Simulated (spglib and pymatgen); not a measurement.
```cif
data_Bi6Pb3Se12
_chemical_formula_sum 'Bi6 Pb3 Se12'
_space_group_name_H-M_alt 'R-3m :H'
_space_group_IT_number 166
_space_group_name_Hall '-R 3 2"'
_cell_length_a 4.21514
_cell_length_b 4.21514
_cell_length_c 40.91523
_cell_angle_alpha 90.000
_cell_angle_beta 90.000
_cell_angle_gamma 120.000
loop_
_atom_site_label
_atom_site_type_symbol
_atom_site_symmetry_multiplicity
_atom_site_Wyckoff_symbol
_atom_site_fract_x
_atom_site_fract_y
_atom_site_fract_z
_atom_site_occupancy
Bi1 Bi 6 c 0.00000 0.00000 0.42568 1
Pb1 Pb 3 a 0.00000 0.00000 0.00000 1
Se1 Se 6 c 0.00000 0.00000 0.12925 1
Se2 Se 6 c 0.00000 0.00000 0.28801 1
```

**Question.** Do the factor-group analysis of the Γ-point phonons.

**Answer.** Point group -3m, 7 atoms in the primitive cell, 21 modes. Γ = 3A1g + 3Eg + 4A2u + 4Eu. Acoustic: A2u + Eu. IR active: 3A2u + 3Eu. Raman active: 3A1g + 3Eg. Silent: none. (Labels as in phonopy's character tables, standard setting.)

**Question.** State what symmetry allows for the dielectric, piezoelectric and elastic tensors.

**Answer.** 
| Property | Result |
|---|---|
| Point group | -3m |
| Centre of inversion | yes |
| Chiral (Sohncke) group | no |
| Spontaneous polarisation | forbidden |
| Dielectric tensor | 2 independent; non-zero ε11, ε22, ε33 |
| Piezoelectric tensor | all zero |
| Elastic tensor | 6 independent; non-zero C11, C12, C13, C14, C22, C23, C24, C33, C44, C55, C56, C66 |

(Cartesian frame: a along x, b in the xy plane; Voigt indices.)

Structure: Materials Project mp-675543, relaxed with DFT. Worked out with spglib and pymatgen to 0.01 Å.
